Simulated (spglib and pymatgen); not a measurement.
**LaMgCu$_{2}$ in P6₃/mmc**

Space group P6₃/mmc (No. 194); a = 4.567 Å, b = 4.567 Å, c = 9.184 Å, α = 90.00°, β = 90.00°, γ = 120.00°

| atom | site | symmetry | x | y | z |
|---|---|---|---|---|---|
| La | 2c | -6m2 | 0.3333 | 0.6667 | 0.2500 |
| Mg | 2a | -3m. | 0.0000 | 0.0000 | 0.0000 |
| Cu | 4f | 3m. | 0.6667 | 0.3333 | 0.0634 |

**Question.** How many optical modes are there at Γ, of which symmetry, and which show in IR and Raman spectra?

**Answer.** Point group 6/mmm, 8 atoms in the primitive cell, 24 modes. Γ = A1g + 2B1g + E1g + 2E2g + 3A2u + 2B2u + 3E1u + 2E2u. Acoustic: A2u + E1u. IR active: 2A2u + 2E1u. Raman active: A1g + E1g + 2E2g. Silent: 2B1g + 2B2u + 2E2u. (Labels as in phonopy's character tables, standard setting.)

**Question.** State what symmetry allows for the dielectric, piezoelectric and elastic tensors.

**Answer.** Point group: 6/mmm
Centre of inversion: yes
Chiral (Sohncke) group: no
Spontaneous polarisation: forbidden
Dielectric tensor: 2 independent; non-zero ε11, ε22, ε33
Piezoelectric tensor: all zero
Elastic tensor: 5 independent; non-zero C11, C12, C13, C22, C23, C33, C44, C55, C66

(Cartesian frame: a along x, b in the xy plane; Voigt indices.)

Structure: Materials Project mp-12947, relaxed with DFT. By spglib and pymatgen, symprec 0.01 Å.
